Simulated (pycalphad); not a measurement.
Computed with pycalphad from the COST 507 light-alloy database (1999), at 1 atm. The data set is of 1999 and partly superseded. Kinetics are ignored, which matters at the lower temperatures.

Molar enthalpy of Al-0.34Mg-1.9Li (at.%) in equilibrium (SER reference):

```json
[
 {"T (K)": "1100", "H (kJ/mol)": "33.61", "phases": "liquid"},
 {"T (K)": "1060", "H (kJ/mol)": "32.35", "phases": "liquid"},
 {"T (K)": "1020", "H (kJ/mol)": "31.08", "phases": "liquid"},
 {"T (K)": "980", "H (kJ/mol)": "29.81", "phases": "liquid"},
 {"T (K)": "960", "H (kJ/mol)": "29.18", "phases": "liquid"},
 {"T (K)": "940", "H (kJ/mol)": "28.54", "phases": "liquid"},
 {"T (K)": "920", "H (kJ/mol)": "17.26", "phases": "fcc"},
 {"T (K)": "900", "H (kJ/mol)": "16.59", "phases": "fcc"},
 {"T (K)": "860", "H (kJ/mol)": "15.29", "phases": "fcc"},
 {"T (K)": "820", "H (kJ/mol)": "14.03", "phases": "fcc"},
 {"T (K)": "780", "H (kJ/mol)": "12.80", "phases": "fcc"},
 {"T (K)": "740", "H (kJ/mol)": "11.59", "phases": "fcc"},
 {"T (K)": "700", "H (kJ/mol)": "10.41", "phases": "fcc"},
 {"T (K)": "660", "H (kJ/mol)": "9.25", "phases": "fcc"},
 {"T (K)": "620", "H (kJ/mol)": "8.11", "phases": "fcc"},
 {"T (K)": "580", "H (kJ/mol)": "6.98", "phases": "fcc"},
 {"T (K)": "540", "H (kJ/mol)": "5.87", "phases": "fcc"},
 {"T (K)": "500", "H (kJ/mol)": "4.78", "phases": "fcc"},
 {"T (K)": "460", "H (kJ/mol)": "3.71", "phases": "fcc"},
 {"T (K)": "420", "H (kJ/mol)": "2.55", "phases": "fcc + ALLI"},
 {"T (K)": "380", "H (kJ/mol)": "1.43", "phases": "fcc + ALLI"}
]
```

Cooling from 940 K to 920 K, across the freezing range, releases 11.3 kJ/mol, or 424 J/g. The slope is 32 J/(mol K) in the liquid and 33 J/(mol K) just below the solidus, where it includes any heat of precipitation. Liquidus 933 K, solidus 929 K. Changes were sought between steps of 20 K, so a narrower field can be missed.

Database names, with the compositions (at.%) that they take in these runs: ALLI: Al 52 Li 47.
